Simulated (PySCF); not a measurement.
Gas-phase reaction: 2 AlH₃ + CH₄ + C₃H₄ (propyne) ⇌ 2 AlH(CH₃)₂

Energies from PySCF, thermal terms from the rigid-rotor harmonic-oscillator model, ideal gas at 1 bar. † marks an energy on the PBE0/def2-TZVP geometry and frequencies; other levels use their own. MP2 freezes the core. 6-31G* has spherical d functions here. All species are closed-shell singlets. B3LYP is the form with VWN-RPA correlation. AlH₃, AlH(CH₃)₂: computed as isolated molecules; such fragments, hydroxides, amides, oligomers or adducts are transient or little studied in the gas. MP2 isn't extrapolated to the basis-set limit.

```json
[
 {"level": "B3LYP/6-31G*", "ΔH°(298 K), kJ": "[?]"},
 {"level": "BLYP/def2-TZVP†", "ΔH°(298 K), kJ": "-313"},
 {"level": "MP2/def2-TZVPP†", "ΔH°(298 K), kJ": "-370"},
 {"level": "PBE/def2-TZVP†", "ΔH°(298 K), kJ": "-375"},
 {"level": "PBE0/def2-SVP†", "ΔH°(298 K), kJ": "[?]"},
 {"level": "r2SCAN/def2-TZVP†", "ΔH°(298 K), kJ": "[?]"},
 {"level": "ωB97X-V/def2-TZVP†", "ΔH°(298 K), kJ": "-376"}
]
```

**Question.** Complete the blanks.

**Answer.** 
- B3LYP/6-31G*, ΔH°(298 K), kJ: -338
- PBE0/def2-SVP†, ΔH°(298 K), kJ: -394
- r2SCAN/def2-TZVP†, ΔH°(298 K), kJ: -391
